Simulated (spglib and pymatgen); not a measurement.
```cif
data_Ge4Ni4Tb2
_chemical_formula_sum 'Tb2 Ni4 Ge4'
_space_group_name_H-M_alt 'I4/mmm'
_space_group_IT_number 139
_space_group_name_Hall '-I 4 2'
_cell_length_a 4.04629
_cell_length_b 4.04629
_cell_length_c 9.70193
_cell_angle_alpha 90.000
_cell_angle_beta 90.000
_cell_angle_gamma 90.000
loop_
_atom_site_label
_atom_site_type_symbol
_atom_site_symmetry_multiplicity
_atom_site_Wyckoff_symbol
_atom_site_fract_x
_atom_site_fract_y
_atom_site_fract_z
_atom_site_occupancy
Tb1 Tb 2 a 0.00000 0.00000 0.00000 1
Ni1 Ni 4 d 0.00000 0.50000 0.25000 1
Ge1 Ge 4 e 0.00000 0.00000 0.37038 1
```

Task: What layers does a cut along (001) meet, and what is the surface unit cell?

Result: Surface mesh 4.046 Å × 4.046 Å, angle 90.0°, area 16.37 Å². The stacking repeats (up to a lateral shift) every 4.851 Å. Layers (atoms within 0.1 Å grouped), per mesh:

| layer | height (Å) | atoms | gap to next (Å) |
|---|---|---|---|
| 1 | 0.00 | Ge | 1.17 |
| 2 | 1.17 | Ni2 | 1.17 |
| 3 | 2.34 | Ge | 1.26 |
| 4 | 3.59 | Tb | 1.26 |

The structure is the DFT-relaxed one (GGA, GGA+U or r2SCAN) of Materials Project entry mp-3329. Worked out with spglib and pymatgen to 0.01 Å.
